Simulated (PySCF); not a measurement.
Gas-phase reaction: 3 BO = B₂O₃ + B

Method: PySCF energies (xtb for GFN2) plus ideal-gas RRHO corrections (1 bar). 'Table' is the NASA 1993 thermochemical table (part measured, part estimated). After a fit of one offset per element over all species, the range-separated, M06-2X, PBE0/def2-QZVP and CCSD(T)/def2-TZVPP enthalpies, where run, lie to one side of the table for BO (+18 kJ/mol): a fault of the table's entry, another state or a shared error of the levels is possible; this was not checked at source. † marks an energy on the PBE0/def2-TZVP geometry and frequencies; other levels use their own. Open shells (unrestricted): BO (multiplicity 2), B (multiplicity 2, electronic degeneracy 6); the rest are closed-shell singlets. GFN2 has no spin-polarisation term. Spin-orbit splitting is ignored; it lowers the true energy and changes the entropy of B. The harmonic model lacks anharmonicity and excited electronic states, which grow with temperature; levels with a mode under 35 cm⁻¹ are left out. Soft modes under 120 cm⁻¹ make the harmonic entropy rough for B₂O₃. The table's entry may be an old estimate for BO, B₂O₃ (not checked at source). Warning, point group unlike the PBE0 one: B₂O₃ (GFN2-xTB, PBE/def2-SVP).

| level | ΔH°(298 K), kJ | minus table | ΔG°(1400 K), kJ |
|---|---|---|---|
| table | -276.0 | - | -43.6 |
| GFN2-xTB | -137.3 | 138.7 | 83.6 |
| PBE/def2-SVP | -272.6 | 3.4 | -54.1 |
| PBE0/def2-SVP† | -293.4 | -17.4 | -63.2 |
| PBE0/def2-TZVP | -289.4 | -13.4 | -59.3 |
| r2SCAN/def2-TZVP† | -252.9 | 23.1 | -22.8 |
